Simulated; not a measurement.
# (C≡C)2 chain with nitrile and direct metal-carbon ends, between Au atomic chains under bias

Is the junction ohmic, and where does the voltage drop?

Method: DFT PBE, plane waves, PAW; relaxation of a junction, electrodes held but for their tips, in the first sound run; inputs show where later runs differ.

## (1) The starting structure

The cell holds 38 atoms: 32 Au, 1 N and 5 C. Its edges and angles: a = 6.000 Å, b = 6.000 Å, c = 102.900 Å, α = 90.0°, β = 90.0°, γ = 90.0°. Electrodes: Au atomic chain; the apex atoms were set 10.900 Å apart; the free molecule is C#CC#CC#N. Regions: lower lead, 16 atoms (16 Au); bridge, 6 atoms (1 N and 5 C); upper lead, 16 atoms (16 Au). Vacuum lies along a, b and c.

## (2) Relaxation of the scattering region

The bridge and the electrodes' tips relax, while 28 atoms stay at the lead's spacing, so that the ends still repeat as a lead. The cutoff is set under the files' recommended one to save time.

Input file input.yaml:

```yaml
crystal:
  lattice:
    - [6.0, 0.0, 0.0]
    - [0.0, 6.0, 0.0]
    - [0.0, 0.0, 102.9001539214]
  atoms:
    - { symbol: Au, position: [0.499999792, 0.499999939, 0.0] }
    - { symbol: Au, position: [0.499999792, 0.499999939, 0.025267212] }
    - { symbol: Au, position: [0.499999792, 0.499999939, 0.050534424] }
    - { symbol: Au, position: [0.499999792, 0.499999939, 0.075801636] }
    - { symbol: Au, position: [0.499999792, 0.499999939, 0.101068848] }
    - { symbol: Au, position: [0.499999792, 0.499999939, 0.12633606] }
    - { symbol: Au, position: [0.499999792, 0.499999939, 0.151603272] }
    - { symbol: Au, position: [0.499999792, 0.499999939, 0.176870484] }
    - { symbol: Au, position: [0.499999792, 0.499999939, 0.202137696] }
    - { symbol: Au, position: [0.499999792, 0.499999939, 0.227404908] }
    - { symbol: Au, position: [0.499999792, 0.499999939, 0.25267212] }
    - { symbol: Au, position: [0.499999792, 0.499999939, 0.277939332] }
    - { symbol: Au, position: [0.499999792, 0.499999939, 0.303206544] }
    - { symbol: Au, position: [0.499999792, 0.499999939, 0.328473755] }
    - { symbol: Au, position: [0.499999792, 0.499999939, 0.353740967] }
    - { symbol: Au, position: [0.499999792, 0.499999939, 0.379008179] }
    - { symbol: "N", position: [0.500000013, 0.499999972, 0.400532929] }
    - { symbol: C, position: [0.50000013, 0.499999989, 0.411806869] }
    - { symbol: C, position: [0.500000208, 0.499999991, 0.426769709] }
    - { symbol: C, position: [0.500000193, 0.500000038, 0.438431215] }
    - { symbol: C, position: [0.500000108, 0.500000061, 0.453394726] }
    - { symbol: C, position: [0.500000021, 0.50000005, 0.465056194] }
    - { symbol: Au, position: [0.499999792, 0.499999939, 0.484937602] }
    - { symbol: Au, position: [0.499999792, 0.499999939, 0.510204814] }
    - { symbol: Au, position: [0.499999792, 0.499999939, 0.535472026] }
    - { symbol: Au, position: [0.499999792, 0.499999939, 0.560739238] }
    - { symbol: Au, position: [0.499999792, 0.499999939, 0.58600645] }
    - { symbol: Au, position: [0.499999792, 0.499999939, 0.611273662] }
    - { symbol: Au, position: [0.499999792, 0.499999939, 0.636540874] }
    - { symbol: Au, position: [0.499999792, 0.499999939, 0.661808086] }
    - { symbol: Au, position: [0.499999792, 0.499999939, 0.687075298] }
    - { symbol: Au, position: [0.499999792, 0.499999939, 0.71234251] }
    - { symbol: Au, position: [0.499999792, 0.499999939, 0.737609722] }
    - { symbol: Au, position: [0.499999792, 0.499999939, 0.762876934] }
    - { symbol: Au, position: [0.499999792, 0.499999939, 0.788144146] }
    - { symbol: Au, position: [0.499999792, 0.499999939, 0.813411358] }
    - { symbol: Au, position: [0.499999792, 0.499999939, 0.83867857] }
    - { symbol: Au, position: [0.499999792, 0.499999939, 0.863945782] }
kpoints:
  mp_grid: { grid: [1, 1, 1] }
scf:
  occupations: { method: fermi_dirac, width: 0.1 }
hamiltonian:
  xc: pbe
relax:
  constraints:
    - { sites: [0, 1, 2, 3, 4, 5, 6, 7, 8, 9, 10, 11, 12, 13, 24, 25, 26, 27, 28, 29, 30, 31, 32, 33, 34, 35, 36, 37] }
  f_tol: 0.07
  max_steps: 30
basis:
  ecutwfc: "340 eV"
```

Run with:

```sh
$ dft run input.yaml --threads 8 --pin off --max-ram 16384MiB --backend cpu --events-out ev --progress --plain --runs-dir out
```

Numbers of over 12 decimals in the logs are rounded to 6 here.

Log:

```text
Warning: the atoms were moved onto the symmetric positions of the space group found under crystal.symmetry.tolerance 1.0e-5 (fractional; no operation is sought that the atoms, as they stand in a round, miss by more than twice it, and no atom is moved by as much as it), and the run uses the moved positions. Before a round's move an operation carried an atom to 4.41e-6 Å from where it should land, the largest such dist [...]
Warning: basis.ecutwfc = 340 eV is below the records' recommended 420 eV, and the density's cutoff is lower with it unless basis.ecutrho_ratio is high enough to keep the records' density cutoff: compare with a run at a higher cutoff
Engine: dft, aarch64-unknown-linux-gnu
Pseudopotentials: kind: paw
Pseudopotential: Au, paw, valence charge 19, recommended cutoff 420 eV (normal), Au.paw
Pseudopotential: N, paw, valence charge 5, recommended cutoff 420 eV (normal), N.paw
Pseudopotential: C, paw, valence charge 4, recommended cutoff 420 eV (normal), C.paw
Functional definition: PBE
  parameter kappa = 0.804
  parameter beta = 0.066725
  exchange = pbe_x(kappa = kappa, mu = beta*pi^2/3)
  correlation = pbe_c(beta = beta)
Crystal: 38 atoms, lattice volume = 3704.406 Å³
Basis set: ecut = 340 eV, 52473 PW (Γ), exchange–correlation on 80×80×1250 points (8 copies of the dense FFT grid, shifted against one another)
Bands: 380, of which v1, the nominal top of the filled ones, is band 317 counted from 1 (316 counted from 0)
Symmetry: 8 space group operations
Space group: P4mm (ITA 99), of the structure as read, at distance tolerance 1.5e-4 Å
k-points: 1
Non-local potential: Au, projectors of the file, l = 0: 3, l = 1: 2, l = 2: 2, l = 3: 1
Non-local potential: N, projectors of the file, l = 0: 2, l = 1: 2, l = 2: 1
Non-local potential: C, projectors of the file, l = 0: 2, l = 1: 2, l = 2: 1
PAW form: soft (Blöchl's): semilocal exchange-correlation on the pseudo side does not see the compensation charge
PAW one-centre angular grid: Au, 590 points (default); XC on 64 Gauss nodes
PAW one-centre angular grid: N, 110 points (default); XC on 64 Gauss nodes
PAW one-centre angular grid: C, 110 points (default); XC on 64 Gauss nodes
Initial density: superposition of atomic densities (neutral atoms: chi_scale 0, normalization atom), corrected by the library's trained network
Initial wavefunctions: pseudopotential atomic-orbital guess
Functional: x = pbe(κ = 0.804, μ = 0.219515), c = pbe(β = 0.066725)
SCF iter   1: F=—  HF=-422366.093493 eV  |F-HF|=—  |Δ(HF+E_count)|=         —  Δρ=7.14e-3  dr2=2.58e2  ethr=1.77e-3  ⟨swp⟩=9.0  Hψ=1691  notcnv=0  defer=11
preconditioner: auto → LDOS  [metal: Δε(μ)=0.085 eV  Ē_g=6.647 eV  σ=0.100 eV  W_gap=0.21  n_scr=474 (ndim 8)  ℏωp=11.8 eV  f_vac=0.653  D(μ)=39.96/eV (n_scr^D=168)  β→1.0]
SCF iter   2: F=—  HF=-422366.762763 eV  |F-HF|=—  |Δ(HF+E_count)|=   6.69e-1  Δρ=1.66e-2  dr2=4.58e2  ethr=1.77e-3  ⟨swp⟩=2.0  Hψ=639  notcnv=0  defer=47
SCF iter   3: F=—  HF=-422365.747813 eV  |F-HF|=—  |Δ(HF+E_count)|=    1.01e0  Δρ=7.90e-3  dr2=1.22e2  ethr=1.77e-3  ⟨swp⟩=1.0  Hψ=437  notcnv=0  defer=43
SCF iter   4: F=—  HF=-422365.423331 eV  |F-HF|=—  |Δ(HF+E_count)|=   3.24e-1  Δρ=1.61e-3  dr2=5.69e0  ethr=1.77e-3  ⟨swp⟩=2.0  Hψ=335  notcnv=0  defer=43
SCF iter   5: F=—  HF=-422365.407676 eV  |F-HF|=—  |Δ(HF+E_count)|=   1.57e-2  Δρ=7.13e-4  dr2=8.61e-1  ethr=8.98e-4  ⟨swp⟩=1.0  Hψ=437  notcnv=0  defer=34
SCF iter   6: F=—  HF=-422365.405203 eV  |F-HF|=—  |Δ(HF+E_count)|=   2.47e-3  Δρ=4.97e-4  dr2=9.62e-2  ethr=1.36e-4  ⟨swp⟩=1.0  Hψ=331  notcnv=0  defer=34
SCF iter   7: F=—  HF=-422365.402801 eV  |F-HF|=—  |Δ(HF+E_count)|=   2.40e-3  Δρ=3.50e-4  dr2=9.01e-2  ethr=1.52e-5  ⟨swp⟩=2.0  Hψ=354  notcnv=0  defer=34
SCF iter   8: F=—  HF=-422365.402242 eV  |F-HF|=—  |Δ(HF+E_count)|=   5.59e-4  Δρ=2.14e-4  dr2=4.74e-2  ethr=1.42e-5  ⟨swp⟩=2.0  Hψ=333  notcnv=0  defer=34
SCF iter   9: F=—  HF=-422365.401808 eV  |F-HF|=—  |Δ(HF+E_count)|=   4.35e-4  Δρ=1.08e-4  dr2=7.37e-3  ethr=7.49e-6  ⟨swp⟩=2.0  Hψ=332  notcnv=0  defer=34
SCF iter  10: F=—  HF=-422365.401824 eV  |F-HF|=—  |Δ(HF+E_count)|=   1.65e-5  Δρ=6.42e-5  dr2=1.82e-3  ethr=1.16e-6  ⟨swp⟩=2.0  Hψ=511  notcnv=0  defer=34
SCF iter  11: F=—  HF=-422365.401886 eV  |F-HF|=—  |Δ(HF+E_count)|=   6.21e-5  Δρ=3.62e-5  dr2=2.75e-4  ethr=2.87e-7  ⟨swp⟩=2.0  Hψ=353  notcnv=0  defer=34
SCF iter  12: F=-422365.401837 eV  HF=-422365.401892 eV  |F-HF|=5.46e-5  |Δ(HF+E_count)|=   5.39e-6  Δρ=1.95e-5  dr2=7.24e-5  ethr=1.58e-8  ⟨swp⟩=3.0  Hψ=1094  notcnv=0
smearing: bands 313 to 316 share 6.425 electrons (they would hold 7.000 with every lower band full and every higher one empty; bands counted from 0; each is filled to between 0.8001 and 0.8061 of a full level; at each k-point the levels lie within 3.8e-3 eV, against a smearing width of 0.1000 eV). The entropy term TS of this state is 1.4855 eV
SCF 1 converged in 12 iterations: F = -422365.401837 eV  dr2 = 7.24e-5
  greatest PAW one-centre occupation: 1.001 electrons in one spin orbital (limit 2), on the Au atom at site 22 (counted from 0), in its partial waves of l = 0
relax step   1: F+E_penalty+E_count = -422365.40183691 eV  Δ(F+E_penalty+E_count) = +0.000e0 eV  max|allowed force component| = 8.469e0 eV/Å  Δτ_max = 0.0000 Å  (12 SCF iters, dr2 threshold 1.00e-4 eV, accepted)
Initial density: handed on by an earlier stage of this run
Initial wavefunctions: those handed on with the density
iter 1 solved again at ethr=6.81e-4 eV; its pass at ethr=3.10e-3 eV (dr2=4.31e0 eV) is discarded
SCF iter   1: F=—  HF=-422367.329461 eV  |F-HF|=—  |Δ(HF+E_count)|=         —  Δρ=8.09e-3  dr2=4.26e0  ethr=6.81e-4  ⟨swp⟩=2.0  Hψ=1509  notcnv=0  defer=25
preconditioner: auto → LDOS  [metal: Δε(μ)=0.070 eV  Ē_g=6.674 eV  σ=0.100 eV  W_gap=0.17  n_scr=474 (ndim 8)  ℏωp=11.8 eV  f_vac=0.651  D(μ)=41.05/eV (n_scr^D=170)  β→1.0]
SCF iter   2: F=—  HF=-422367.389485 eV  |F-HF|=—  |Δ(HF+E_count)|=   6.00e-2  Δρ=7.27e-3  dr2=3.31e0  ethr=6.73e-4  ⟨swp⟩=4.0  Hψ=740  notcnv=0  defer=25
SCF iter   3: F=—  HF=-422366.767767 eV  |F-HF|=—  |Δ(HF+E_count)|=   6.22e-1  Δρ=1.48e-3  dr2=1.43e-1  ethr=5.23e-4  ⟨swp⟩=3.0  Hψ=640  notcnv=0  defer=38
SCF iter   4: F=—  HF=-422366.746688 eV  |F-HF|=—  |Δ(HF+E_count)|=   2.11e-2  Δρ=5.18e-4  dr2=2.74e-2  ethr=2.25e-5  ⟨swp⟩=3.0  Hψ=539  notcnv=0  defer=38
SCF iter   5: F=—  HF=-422366.744043 eV  |F-HF|=—  |Δ(HF+E_count)|=   2.65e-3  Δρ=2.42e-4  dr2=5.78e-3  ethr=4.34e-6  ⟨swp⟩=2.0  Hψ=564  notcnv=0  defer=36
SCF iter   6: F=—  HF=-422366.743774 eV  |F-HF|=—  |Δ(HF+E_count)|=   2.69e-4  Δρ=1.41e-4  dr2=1.98e-3  ethr=9.13e-7  ⟨swp⟩=3.0  Hψ=525  notcnv=0  defer=36
[...]
relax step   3: F+E_penalty+E_count = -422366.97630869 eV  Δ(F+E_penalty+E_count) = -2.327e-1 eV  max|allowed force component| = 1.671e0 eV/Å  Δτ_max = 0.1446 Å  (8 SCF iters, dr2 threshold 1.00e-4 eV, accepted)
[...]
relax step   4: F+E_penalty+E_count = -422366.94687941 eV  Δ(F+E_penalty+E_count) = +2.943e-2 eV  max|allowed force component| = 2.223e0 eV/Å  Δτ_max = 0.0925 Å  (7 SCF iters, dr2 threshold 1.00e-4 eV, rejected (line search))
[...]
relax step   5: F+E_penalty+E_count = -422367.02829311 eV  Δ(F+E_penalty+E_count) = -5.198e-2 eV  max|allowed force component| = 1.268e-1 eV/Å  Δτ_max = 0.0443 Å  (10 SCF iters, accepted)
SCF iter   1: F=—  HF=-422367.030683 eV  |F-HF|=—  |Δ(HF+E_count)|=         —  Δρ=1.36e-4  dr2=7.45e-4  ethr=2.36e-6  ⟨swp⟩=3.0  Hψ=640  notcnv=0  defer=44
preconditioner: auto → LDOS  [metal: Δε(μ)=0.326 eV  Ē_g=6.751 eV  σ=0.100 eV  W_gap=0.49  n_scr=474 (ndim 8)  ℏωp=11.8 eV  f_vac=0.651  D(μ)=41.27/eV (n_scr^D=170)  β→1.0]
SCF iter   2: F=—  HF=-422367.030641 eV  |F-HF|=—  |Δ(HF+E_count)|=   4.15e-5  Δρ=7.50e-5  dr2=3.87e-4  ethr=1.18e-7  ⟨swp⟩=3.0  Hψ=758  notcnv=0  defer=44
SCF iter   3: F=—  HF=-422367.030492 eV  |F-HF|=—  |Δ(HF+E_count)|=   1.49e-4  Δρ=3.29e-5  dr2=8.65e-5  ethr=6.12e-8  ⟨swp⟩=3.0  Hψ=590  notcnv=0  defer=44
SCF iter   4: F=—  HF=-422367.028593 eV  |F-HF|=—  |Δ(HF+E_count)|=   1.90e-3  Δρ=5.74e-6  dr2=4.05e-6  ethr=1.37e-8  ⟨swp⟩=3.0  Hψ=524  notcnv=0  defer=44
SCF iter   5: F=—  HF=-422367.028593 eV  |F-HF|=—  |Δ(HF+E_count)|=   1.08e-7  Δρ=2.10e-6  dr2=6.01e-7  ethr=6.40e-10  ⟨swp⟩=2.0  Hψ=591  notcnv=0  defer=44
SCF iter   6: F=—  HF=-422367.028593 eV  |F-HF|=—  |Δ(HF+E_count)|=   4.65e-8  Δρ=1.00e-6  dr2=1.24e-7  ethr=9.49e-11  ⟨swp⟩=2.0  Hψ=523  notcnv=0  defer=44
SCF iter   7: F=-422367.028593 eV  HF=-422367.028593 eV  |F-HF|=1.25e-8  |Δ(HF+E_count)|=   2.79e-9  Δρ=4.75e-7  dr2=2.42e-8  ethr=1.58e-11  ⟨swp⟩=4.0  Hψ=1174  notcnv=0
smearing: bands 313 to 316 share 6.455 electrons (they would hold 7.000 with every lower band full and every higher one empty; bands counted from 0; each is filled to between 0.8043 and 0.8093 of a full level; at each k-point the levels lie within 3.2e-3 eV, against a smearing width of 0.1000 eV). The entropy term TS of this state is 1.4647 eV
SCF 6 converged in 7 iterations: F = -422367.028593 eV  dr2 = 2.42e-8
relax step   6: F+E_penalty+E_count = -422367.02859321 eV  Δ(F+E_penalty+E_count) = -3.001e-4 eV  max|allowed force component| = 5.061e-2 eV/Å  Δτ_max = 0.0057 Å  (7 SCF iters, accepted)
SCF converged after 7 iterations
Free energy (F): -422367.028593 eV
Harris-Foulkes:  -422367.028593 eV  (|F-HF|=1.25e-8)
Internal energy: -422365.563854 eV  (E = F + TS)
E sigma→0 (E₀):  -422366.296224 eV
Entropy (-TS):   -1.464739 eV (-38.546 meV/atom)
Fermi energy:    -2.507496 eV
--- Per-component energies (eV) ---
  E_band       = -19337.050830
  E_kinetic    = 19935.748491
  E_local      = -311821.949801  (includes V_loc(G=0)·N_el)
  E_nonlocal   = 2577.974297
  E_hartree    = 145362.223297
  E_xc         = -7514.672898
  E_vxc        = -9059.327267  (∫ρ·V_xc dr)
  E_paw        = -311272.680028  (= ΣΔE_a)
  E_vpaw       = -11694.068775  (= ΣTr[D̂ρ^β])
  E_aug_tail   = 0.118780  (compensation charges beyond the density's cutoff)
  E_ewald      = 40367.674007
  E_smearing   = -1.464739  (= −TS)
  E_closure    = 0.000000  (closes the sum)
  Σ components = -422367.028593   (vs F -422367.028593, Δ=0.00e0)
--- Forces (eV/Å), atoms counted from 1 ---
  atom   1  Au     0.00000000     0.00000000     0.46365416
  atom   2  Au    -0.00000000     0.00000000    -0.41446913
  atom   3  Au    -0.00000000     0.00000000     0.10750477
  atom   4  Au     0.00000000     0.00000000    -0.01314828
  atom   5  Au    -0.00000000     0.00000000    -0.01966069
  atom   6  Au     0.00000000     0.00000000     0.03166736
  atom   7  Au     0.00000000     0.00000000    -0.03947948
  atom   8  Au    -0.00000000     0.00000000     0.03469361
  atom   9  Au    -0.00000000     0.00000000    -0.02056130
  atom  10  Au    -0.00000000     0.00000000     0.00458703
  atom  11  Au    -0.00000000     0.00000000     0.02722333
  atom  12  Au    -0.00000000     0.00000000    -0.07977194
  atom  13  Au     0.00000000     0.00000000     0.16982380
  atom  14  Au     0.00000000     0.00000000     0.41242135
  atom  15  Au     0.00000000     0.00000000     0.00373160
  atom  16  Au    -0.00000000     0.00000000     0.00292545
  atom  17  N      0.00000000     0.00000000    -0.00021312
  atom  18  C     -0.00000000     0.00000000    -0.00588867
  atom  19  C     -0.00000000     0.00000000    -0.04945927
  atom  20  C     -0.00000000     0.00000000     0.05061057
  atom  21  C     -0.00000000     0.00000000     0.03152089
  atom  22  C     -0.00000000     0.00000000    -0.02495594
  atom  23  Au    -0.00000000     0.00000000    -0.00439067
  atom  24  Au    -0.00000000     0.00000000     0.00280800
  atom  25  Au    -0.00000000     0.00000000    -0.45936560
  atom  26  Au     0.00000000     0.00000000    -0.12224740
  atom  27  Au    -0.00000000     0.00000000     0.07706565
  atom  28  Au     0.00000000     0.00000000    -0.04004779
  atom  29  Au     0.00000000     0.00000000     0.01187581
  atom  30  Au     0.00000000     0.00000000     0.00500325
  atom  31  Au    -0.00000000     0.00000000    -0.02279457
  atom  32  Au     0.00000000     0.00000000     0.03213504
  atom  33  Au    -0.00000000     0.00000000    -0.02835827
  atom  34  Au    -0.00000000     0.00000000     0.01902099
  atom  35  Au     0.00000000     0.00000000     0.01241399
  atom  36  Au    -0.00000000     0.00000000    -0.10626075
  atom  37  Au    -0.00000000     0.00000000     0.41356228
  atom  38  Au     0.00000000     0.00000000    -0.46316995
  max |Σ_I F_I| component: 6.09e-6 eV/Å
--- Relaxed structure (6 steps of the walk, 5 accepted, 0 SCFs on fresh bases) ---
  F+E_penalty+E_count = -422367.02859321 eV   max|allowed force component| = 5.061e-2 eV/Å
  atoms:
    - { symbol: Au, position: [0.5, 0.5, 0.0] }
    - { symbol: Au, position: [0.5, 0.5, 0.025267212] }
    - { symbol: Au, position: [0.5, 0.5, 0.050534424] }
    - { symbol: Au, position: [0.5, 0.5, 0.075801636] }
    - { symbol: Au, position: [0.5, 0.5, 0.101068848] }
    - { symbol: Au, position: [0.5, 0.5, 0.12633606] }
    - { symbol: Au, position: [0.5, 0.5, 0.151603272] }
    - { symbol: Au, position: [0.5, 0.5, 0.176870484] }
    - { symbol: Au, position: [0.5, 0.5, 0.202137696] }
    - { symbol: Au, position: [0.5, 0.5, 0.227405] }
    - { symbol: Au, position: [0.5, 0.5, 0.25267212] }
    - { symbol: Au, position: [0.5, 0.5, 0.277939332] }
    - { symbol: Au, position: [0.5, 0.5, 0.303206544] }
    - { symbol: Au, position: [0.5, 0.5, 0.328474] }
    - { symbol: Au, position: [0.5, 0.5, 0.356020] }
    - { symbol: Au, position: [0.5, 0.5, 0.381528] }
    - { symbol: N, position: [0.5, 0.5, 0.401252] }
    - { symbol: C, position: [0.5, 0.5, 0.412736] }
    - { symbol: C, position: [0.5, 0.5, 0.425824] }
    - { symbol: C, position: [0.5, 0.5, 0.437947] }
    - { symbol: C, position: [0.5, 0.5, 0.450983] }
    - { symbol: C, position: [0.5, 0.5, 0.463144] }
    - { symbol: Au, position: [0.5, 0.5, 0.481953] }
    - { symbol: Au, position: [0.5, 0.5, 0.508520] }
    - { symbol: Au, position: [0.5, 0.5, 0.535472026] }
    - { symbol: Au, position: [0.5, 0.5, 0.560739238] }
    - { symbol: Au, position: [0.5, 0.5, 0.58600645] }
    - { symbol: Au, position: [0.5, 0.5, 0.611273662] }
    - { symbol: Au, position: [0.5, 0.5, 0.636540874] }
    - { symbol: Au, position: [0.5, 0.5, 0.661808086] }
    - { symbol: Au, position: [0.5, 0.5, 0.687075298] }
    - { symbol: Au, position: [0.5, 0.5, 0.71234251] }
    - { symbol: Au, position: [0.5, 0.5, 0.737609722] }
    - { symbol: Au, position: [0.5, 0.5, 0.762877] }
    - { symbol: Au, position: [0.5, 0.5, 0.788144] }
    - { symbol: Au, position: [0.5, 0.5, 0.813411] }
    - { symbol: Au, position: [0.5, 0.5, 0.83867857] }
    - { symbol: Au, position: [0.5, 0.5, 0.863945782] }
```

Wall time 64 s (8 threads of Arm Neoverse V2, shared host); peak memory 3.1 GiB.

This run has no spin polarisation although its electron count is odd.

Step by step:

```
step  energy less that of the first step (eV)  largest force component (eV/Å)
   1                                   0.0000                          8.4692
   2                                  -1.3418                          3.8045
   3                                  -1.5745                          1.6710
   4                                  -1.5450                          2.2227
   5                                  -1.6265                          0.1268
   6                                  -1.6268                          0.0506
```

Relaxation step 4 was tried and not accepted.

Forces are held to the 8 operations that the run works with; a distortion that breaks them can't arise in this run.

The atoms that moved most (Å):

```
atom     dx     dy      dz  length
Au23  0.000  0.000  -0.307   0.307
Au16  0.000  0.000   0.259   0.259
 C21  0.000  0.000  -0.248   0.248
Au15  0.000  0.000   0.235   0.235
 C22  0.000  0.000  -0.197   0.197
Au24  0.000  0.000  -0.173   0.173
 C19  0.000  0.000  -0.097   0.097
 C18  0.000  0.000   0.096   0.096
```

Numbers from this step:

* energy at zero smearing: -422366.2962 eV

The largest force component on a free atom ends at 0.051 eV/Å, under the limit of 0.07. The apex atoms end 10.33 Å apart, and their nearest bridge atoms lie at 2.03 Å (Au–N) and 1.94 Å (Au–C).

[end of part 1 of 3]

[Logs are printed without paths, hosts, clocks, repeated set-up lines and the standing remarks that a program may print on its own settings, such as how far it seeks lower states.]

[Hosts, paths, dates, database ids (printed as entryN), source tags and the programs' standing remarks are cut or masked in the printed files.]
